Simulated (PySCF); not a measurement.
Gas-phase reaction: TiCl4.H2O + 2 ClO + H2O = TiCl3OH + 3 HOCl

Energies from PySCF (xtb for GFN2), thermal terms from the rigid-rotor harmonic-oscillator model, ideal gas at 1 bar. † marks an energy on the PBE0/def2-TZVP geometry and frequencies; other levels use their own. Open shells (unrestricted): ClO (multiplicity 2); the rest are closed-shell singlets. GFN2 has no spin-polarisation term. Spin-orbit splitting is ignored; it lowers the true energy and changes the entropy of ClO. Adducts (TiCl4.H2O) have no counterpoise correction, and HF, PBE, BLYP, B3LYP and PBE0 lack dispersion. TiCl4.H2O, TiCl3OH: computed as isolated molecules; such fragments, hydroxides, amides, oligomers or adducts are transient or little studied in the gas. Warning, point group unlike the PBE0 one: TiCl3OH (GFN2-xTB).

```tsv
level	ΔH°(298 K), kJ
BLYP/def2-TZVP†	[?]
GFN2-xTB	[?]
M06-2X/def2-TZVP†	-70
PBE/def2-SVP	[?]
PBE0/def2-SVP†	-54
PBE0/def2-TZVP	-48
LDA/def2-TZVP†	[?]
ωB97X-V/def2-TZVP†	-61
```

Q: Fill in the missing entries.

A: 
- BLYP/def2-TZVP†, ΔH°(298 K), kJ: -52
- GFN2-xTB, ΔH°(298 K), kJ: -199
- PBE/def2-SVP, ΔH°(298 K), kJ: -61
- LDA/def2-TZVP†, ΔH°(298 K), kJ: -81
